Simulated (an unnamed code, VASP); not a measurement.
## ZnCu2GeTe4: VASP beside the unnamed code

One calculation is typed for both programs; each brings its own data sets. How far apart do they land? The cell is taken from a series of runs on this material, whose earlier steps may have relaxed, scaled, displaced or heated it; both programs get it as it stands.

Program: the unnamed code. Level of theory: plane waves, with VASP 6.6.1 beside it; PBE. Results are calculated unless marked as measured.

**1. Starting point**

It takes space group I-42m (No. 121, tetragonal). The conventional cell has a = 6.093 Å, b = 6.093 Å, c = 12.067 Å, α = 90.00°, β = 90.00°, γ = 90.00°. Nearest to Zn lie 4 Te at 2.70 Å. Nearest to Cu lie 4 Te at 2.57 Å. Nearest to Ge lie 4 Te at 2.68 Å. Nearest to Te lie 2 Cu at 2.57 Å and 1 Ge at 2.68 Å and 1 Zn at 2.70 Å. Farther neighbours and most contacts between anions are not listed.

Structure file:

```xyz
8
Lattice="-3.0466 3.0466 6.0336 3.0466 -3.0466 6.0336 3.0466 3.0466 -6.0336" Properties=species:S:1:pos:R:3 pbc="T T T"
Zn    0.0000    0.0000    0.0000
Cu    0.0000    3.0466    3.0168
Cu    3.0466    0.0000    3.0168
Ge    0.0000    0.0000    6.0336
Te    1.5310    1.5310    1.6077
Te   -1.5157    1.5157    4.4259
Te    1.5157   -1.5157    4.4259
Te    1.5157    1.5157    7.6413
```

**2. VASP: relaxation of cell and atoms, PBE**

The relaxed volume is the usual yardstick between codes: in a stiff, nearly cubic crystal its relative difference is about their pressure difference at one cell divided by the bulk modulus.

Lines of VASP's logs that name or quote its potential files are left out.

File INCAR:

```
SYSTEM = ZnCu2GeTe4
PREC = Accurate
ENCUT = 600
EDIFF = 1E-07
NELM = 120
ISMEAR = 0
SIGMA = 0.1
LREAL = .FALSE.
ALGO = Normal
GGA = PE
NBANDS = 44
LASPH = .TRUE.
LORBIT = 11
LWAVE = .FALSE.
LCHARG = .FALSE.
ISIF = 3
IBRION = 2
NSW = 80
EDIFFG = -0.005
GGA_COMPAT = .FALSE.
NELMIN = 4
KPAR = 2
```

File POSCAR:

```
ZnCu2GeTe4
1.0
   -3.0466230000      3.0466230000      6.0336230000
    3.0466230000     -3.0466230000      6.0336230000
    3.0466230000      3.0466230000     -6.0336230000
Zn Cu Ge Te
1 2 1 4
Direct
    0.0000000000      0.0000000000      0.0000000000
    0.7500000414      0.2500000414      0.5000000000
    0.2500000414      0.7500000414      0.5000000000
    0.5000000000      0.5000000000      0.0000000000
    0.3844850629      0.3844850629      0.5025101563
    0.6155149371      0.1180250935      0.0000000000
    0.1180250935      0.6155149371      0.0000000000
    0.8819749065      0.8819749065      0.4974898437
```

File KPOINTS:

```
Automatic mesh
0
Gamma
8 8 8
0 0 0
```

Potentials, in the order of the species: Zn, Cu, Ge_d and Te (PBE family, release 64).

The run is started by

```bash
mpirun -np 2 vasp_std
```

Numbers of over 12 decimals in the logs are rounded to 6 here.

What it wrote:

```text
[banner, memory and clock lines left out]
running    2 mpi-ranks, on    1 nodes
 distrk:  each k-point on    1 cores,    2 groups
 distr:  one band on    1 cores,    1 groups

 POSCAR found type information on POSCAR ZnCuGeTe
 POSCAR found :  4 types and       8 ions
 LDA part: xc-table for (Slater+PW92), standard interpolation
 POSCAR, INCAR and KPOINTS ok, starting setup
 FFT: planning ... GRIDC
 FFT: planning ... GRID_SOFT
 FFT: planning ... GRID
 WAVECAR not read
 entering main loop
       N       E                     dE             d eps       ncg     rms          rms(c)
DAV:   1     0.665356527274E+03    0.66536E+03   -0.33286E+04  6160   0.243E+03
DAV:   2     0.836133316757E+02   -0.58174E+03   -0.56462E+03  5192   0.657E+02
DAV:   3    -0.214101823679E+02   -0.10502E+03   -0.10283E+03  6388   0.205E+02
DAV:   4    -0.283431635702E+02   -0.69330E+01   -0.68580E+01  6632   0.537E+01
DAV:   5    -0.286846050105E+02   -0.34144E+00   -0.34100E+00  8224   0.122E+01    0.141E+01
DAV:   6    -0.293460955914E+02   -0.66149E+00   -0.36936E+01  7068   0.103E+02    0.107E+01
DAV:   7    -0.271083518538E+02    0.22377E+01   -0.92740E+00  6844   0.655E+01    0.577E+00
DAV:   8    -0.272598270733E+02   -0.15148E+00   -0.35639E+00  8064   0.269E+01    0.389E+00
DAV:   9    -0.271629053264E+02    0.96922E-01   -0.12414E+00  7504   0.206E+01    0.123E+00
DAV:  10    -0.271594938577E+02    0.34115E-02   -0.11588E-01  7096   0.756E+00    0.640E-01
DAV:  11    -0.271594265274E+02    0.67330E-04   -0.14284E-02  8112   0.152E+00    0.317E-01
DAV:  12    -0.271595761595E+02   -0.14963E-03   -0.16950E-03  7296   0.240E-01    0.104E-01
DAV:  13    -0.271593638813E+02    0.21228E-03   -0.92957E-04  7904   0.660E-01    0.220E-02
DAV:  14    -0.271593943700E+02   -0.30489E-04   -0.26282E-04  7184   0.664E-02    0.391E-02
DAV:  15    -0.271593945300E+02   -0.16001E-06   -0.35045E-06  7144   0.129E-02    0.404E-02
DAV:  16    -0.271593960700E+02   -0.15400E-05   -0.89618E-07  6380   0.689E-03    0.584E-02
DAV:  17    -0.271594057113E+02   -0.96413E-05   -0.36304E-05  6860   0.533E-02    0.723E-02
DAV:  18    -0.271594022827E+02    0.34286E-05   -0.41768E-06  7064   0.224E-02    0.429E-02
DAV:  19    -0.271594001193E+02    0.21635E-05   -0.22966E-06  7992   0.263E-02    0.208E-02
DAV:  20    -0.271593987926E+02    0.13267E-05   -0.28070E-06  7976   0.202E-02    0.934E-03
DAV:  21    -0.271593990729E+02   -0.28023E-06   -0.41280E-07  4940   0.532E-03    0.108E-03
DAV:  22    -0.271593991406E+02   -0.67734E-07   -0.41307E-08  3108   0.285E-03
   1 F= -.27159399E+02 E0= -.27157519E+02  d E =-.271594E+02
[...]
2 F= -.27160341E+02 E0= -.27158325E+02  d E =-.941407E-03
[...]
3 F= -.27160386E+02 E0= -.27158395E+02  d E =-.986745E-03
[...]
4 F= -.27160385E+02 E0= -.27158392E+02  d E =-.986216E-03
[...]
5 F= -.27160407E+02 E0= -.27158399E+02  d E =-.220853E-04
 trial-energy change:   -0.000022  1 .order   -0.000022   -0.000026   -0.000018
 step:   2.9625(harm=  2.9625)  dis= 0.00118  next Energy=   -27.160425 (dE=-0.400E-04)
 bond charge predicted
       N       E                     dE             d eps       ncg     rms          rms(c)
DAV:   1    -0.271604278127E+02   -0.20401E-04   -0.24997E-03  5464   0.265E-01    0.344E-02
DAV:   2    -0.271604359225E+02   -0.81098E-05   -0.29304E-04  7792   0.270E-01    0.228E-02
DAV:   3    -0.271604287499E+02    0.71726E-05   -0.61016E-05  7152   0.161E-01    0.115E-02
DAV:   4    -0.271604276966E+02    0.10533E-05   -0.59084E-06  8064   0.251E-02    0.497E-03
DAV:   5    -0.271604276153E+02    0.81244E-07   -0.11426E-06  7352   0.167E-02    0.158E-03
DAV:   6    -0.271604276746E+02   -0.59296E-07   -0.16122E-07  3432   0.509E-03
   6 F= -.27160428E+02 E0= -.27158389E+02  d E =-.423178E-04
 curvature:  -1.54 expect dE=-0.213E-05 dE for cont linesearch -0.896E-07
 trial: gam=-0.06574 g(F)=  0.487E-07 g(S)=  0.133E-05 ort = 0.128E-05 (trialstep = 0.137E+01)
 search vector abs. value=  0.133E-05
 reached required accuracy - stopping structural energy minimisation
```

From OUTCAR (step 2):

```text
ion  position               nearest neighbor table
   1  0.000  0.000  0.000-   8 2.70   7 2.70   6 2.70   5 2.70
   2  0.750  0.250  0.500-   7 2.57   6 2.57   5 2.57   8 2.57
   3  0.250  0.750  0.500-   6 2.57   7 2.57   5 2.57   8 2.57
   4  0.500  0.500  0.000-   8 2.68   7 2.68   6 2.68   5 2.68
   5  0.384  0.384  0.503-   2 2.57   3 2.57   4 2.68   1 2.70
   6  0.616  0.118  0.000-   2 2.57   3 2.57   4 2.68   1 2.70
   7  0.118  0.616  0.000-   3 2.57   2 2.57   4 2.68   1 2.70
   8  0.882  0.882  0.497-   2 2.57   3 2.57   4 2.68   1 2.70

  LATTYP: Found a body centered tetragonal cell.
 ALAT       =     6.0932460000
 C/A-ratio  =     1.9804298070

 Subroutine GETGRP returns: Found  8 space group operations
 (whereof  8 operations were pure point group operations)

The static configuration has the point symmetry D_2d.

 Found     59 irreducible k-points:

   k-points           NKPTS =     59   k-points in BZ     NKDIM =     59   number of bands    NBANDS=     44

   dimension x,y,z NGX =    60 NGY =   60 NGZ =   60
   dimension x,y,z NGXF=   120 NGYF=  120 NGZF=  120

   ENCUT  =  600.0 eV  44.10 Ry    6.64 a.u.  14.81 14.81 14.81*2*pi/ulx,y,z

   NELECT =      72.0000    total number of electrons

 k-points in reciprocal lattice and weights: Automatic mesh
   0.00000000  0.00000000  0.00000000       0.002
   0.12500000  0.00000000  0.00000000       0.016
   0.25000000  0.00000000  0.00000000       0.016
   0.37500000 -0.00000000  0.00000000       0.016
   0.50000000  0.00000000  0.00000000       0.008
   0.12500000  0.12500000  0.00000000       0.016
   0.25000000  0.12500000  0.00000000       0.031
   0.37500000  0.12500000  0.00000000       0.031
   0.50000000  0.12500000 -0.00000000       0.031
[...]
-0.37500000 -0.37500000  0.37500000       0.004
   0.50000000  0.50000000  0.50000000       0.002

 average (electrostatic) potential at core
       1 -35.1870       2 -66.3746       3 -66.3746       4 -75.5269       5 -90.1230
       6 -90.1230       7 -90.1230       8 -90.1230

 E-fermi :   4.4986

 k-point     1 :       0.0000    0.0000    0.0000
  band No.  band energies     occupation
    ...
     31       2.2596      2.00000
     32       2.4431      2.00000
     33       2.5439      2.00000
     34       4.2043      1.99997
     35       4.5262      0.69721
     36       4.5639      0.35610
     37       4.5639      0.35609
     38       5.9021      0.00000
     39       6.9333      0.00000
     40       7.1763      0.00000
    ...

 k-point     2 :       0.1250    0.0000    0.0000
  band No.  band energies     occupation
    ...
     32       2.5153      2.00000
     33       2.6849      2.00000
     34       3.7346      2.00000
     35       4.3786      1.91052
     36       4.4494      1.51422
     37       4.8869      0.00000
     38       6.0922      0.00000
     39       6.9402      0.00000
     40       7.0863      0.00000
     41       7.2726      0.00000
    ...

 k-point     3 :       0.2500    0.0000    0.0000
  band No.  band energies     occupation
    ...
     32       2.7498      2.00000
     33       2.9898      2.00000
     34       3.1840      2.00000
     35       3.9275      2.00000
     36       4.2299      1.99986
     37       5.2051      0.00000
     38       6.4551      0.00000
     39       6.8230      0.00000
     40       6.9867      0.00000
     41       7.5325      0.00000
    ...

  Total       -0.0080998     -0.0080998     -0.0094713      0.0000000      0.0000000      0.0000000
  in kB       -0.0576215     -0.0576215     -0.0673779      0.0000000      0.0000000      0.0000000
  external PRESSURE =      -0.0608736 kB  Pullay stress =       0.0000000 kB

  energy-cutoff  :      600.00
  volume of cell :      225.22
      direct lattice vectors                 reciprocal lattice vectors
    -3.052380927  3.052380927  6.043156927     0.000000000  0.163806554  0.082738212
     3.052380927 -3.052380927  6.043156927     0.163806554  0.000000000  0.082738212
     3.052380927  3.052380927 -6.043156927     0.163806554  0.163806554  0.000000000

 POSITION                                       TOTAL-FORCE (eV/Angst)
 -----------------------------------------------------------------------------------
      6.10476      0.00000      0.00000         0.000000      0.000000      0.000000
      0.00000      3.05238      3.02158        -0.000000      0.000000     -0.000000
      3.05238      0.00000      3.02158         0.000000     -0.000000      0.000000
      3.05238      3.05238      0.00000         0.000000      0.000000      0.000000
      1.53210      1.53210      1.61070        -0.000289     -0.000289     -0.000293
     -1.52028      1.52028      4.43245        -0.000289      0.000289      0.000293
      1.52028     -1.52028      4.43245         0.000289     -0.000289      0.000293
      1.52028      1.52028      7.65386         0.000289      0.000289     -0.000293
 -----------------------------------------------------------------------------------
    total drift:                               -0.000001     -0.000001     -0.000266

  FREE ENERGIE OF THE ION-ELECTRON SYSTEM (eV)
  ---------------------------------------------------
  free  energy   TOTEN  =       -27.1604276746 eV

  energy  without entropy=      -27.1563502397  energy(sigma->0) =      -27.15838896

 reached required accuracy - stopping structural energy minimisation

 total charge
# of ion       s       p       d       tot
------------------------------------------
    1        0.563   0.383   9.754  10.700
    2        0.390   0.336   9.234   9.960
    3        0.390   0.336   9.234   9.960
    4        1.179   1.011  10.028  12.218
    5        1.361   1.992   0.043   3.396
    6        1.361   1.992   0.043   3.396
    7        1.361   1.992   0.043   3.396
    8        1.361   1.992   0.043   3.396
--------------------------------------------------
tot          7.965  10.035  38.422  56.422

[... 3 further parts left out ...]
```

This run has no spin polarisation, so a moment on Cu, if there is one, isn't seen.

(Continued in part 2 of 2.)

[Lines on the potential files, build, host, timing and source positions are cut from VASP's logs without a mark.]

[Logs are printed without paths, hosts, clocks, repeated set-up lines and the standing remarks that a program may print on its own settings, such as how far it seeks lower states.]

[Hosts, paths, dates, database ids (printed as entryN), source tags and the programs' standing remarks are cut or masked in the printed files.]

[VASP runs that did not converge can be left out without a line of their own.]
